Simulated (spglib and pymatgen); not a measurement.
```
CELL_PARAMETERS angstrom
     -2.97069     2.97069     5.83983
      2.97069    -2.97069     5.83983
      2.97069     2.97069    -5.83983
ATOMIC_POSITIONS crystal
  Cd 0.00000 0.00000 0.00000
  In 0.50000 0.50000 0.00000
  In 0.25000 0.75000 0.50000
  Se 0.86418 0.37328 0.96538
  Se 0.62672 0.59210 0.49090
  Se 0.40790 0.89880 0.03462
  Se 0.10120 0.13582 0.50910
```

**Question.** Write the same structure as an XYZ file.

**Answer.** 
```xyz
7
Lattice="-2.9707 2.9707 5.8398 2.9707 -2.9707 5.8398 2.9707 2.9707 -5.8398" Properties=species:S:1:pos:R:3 pbc="T T T"
Cd     0.0000     0.0000     0.0000
In     0.0000     0.0000     5.8398
In     2.9707     0.0000     2.9199
Se     1.4095     4.3262     1.5889
Se     1.3555     1.5612     4.2509
Se     1.5612    -1.3555     7.4287
Se     1.6152     1.4095    -1.5889
```

Structure: Materials Project mp-22304, relaxed with DFT. Analysis: spglib and pymatgen, 0.01 Å.
